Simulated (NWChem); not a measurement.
```json
[
 {"": "A", "SMILES": "N[SiH2]F", "formula": "SiNH4F", "geometry optimised at": "PBE-D3(BJ)/def2-SVP"},
 {"": "B", "SMILES": "C[O][Be][SiH3]", "formula": "CH6BeOSi", "geometry optimised at": "PBE0/def2-SVP"},
 {"": "C", "SMILES": "[CH3][Be][I]", "formula": "CH3BeI", "geometry optimised at": "PBE0/def2-SVP"},
 {"": "D", "SMILES": "[NH2][InH][NH2]", "formula": "InN2H5", "geometry optimised at": "PBE0/def2-SVP"}
]
```

Q: Rank by dipole moment, lowest first, as NWChem gives it at PW91/def2-TZVP; def2 core potentials past Kr. Flexible species stand in one conformer each, which need not be the lowest.

A: C (0.88 D), D (1.46 D), A (1.92 D), B (2.33 D)
